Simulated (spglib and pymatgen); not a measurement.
This cell was written in a non-standard basis with a shifted origin.

```yaml
crystal:
  lattice:
    - [-0.59382, -7.73960, -0.48878]
    - [3.21904, -2.97710, 1.15719]
    - [0.77643, 6.12959, 4.72422]
  atoms:
    - { symbol: Si, position: [0.15374, 0.87943, 0.78431] }
    - { symbol: Si, position: [0.81206, 0.38360, 0.10930] }
    - { symbol: Si, position: [0.47873, 0.22945, 0.10930] }
    - { symbol: Si, position: [0.48707, 0.05861, 0.78431] }
    - { symbol: Si, position: [0.30789, 0.72527, 0.27180] }
    - { symbol: Si, position: [0.65791, 0.05026, 0.62182] }
    - { symbol: V, position: [0.98290, 0.38777, 0.94681] }
    - { symbol: V, position: [0.14956, 0.72110, 0.44681] }
    - { symbol: V, position: [0.81623, 0.55444, 0.44681] }
```

**Question.** What is the symmetry of this crystal? Give space group, standard cell and sites.

**Answer.** Hexagonal, point group 622, Pearson symbol hP9; the primitive cell holds 9 atoms. Sites, in one of the equivalent choices of origin:

Space group P6₂22 (No. 180); a = b = 4.5348 Å, c = 6.3189 Å, α = β = 90.00°, γ = 120.00°

```tsv
atom	site	symmetry	x	y	z
V	3d	222	0.5000	0.0000	0.5000
Si	6j	..2	0.3250	0.1625	0.1667
```

The structure is the DFT-relaxed one (GGA, GGA+U or r2SCAN) of Materials Project entry mp-10711. Analysis: spglib and pymatgen, 0.01 Å.
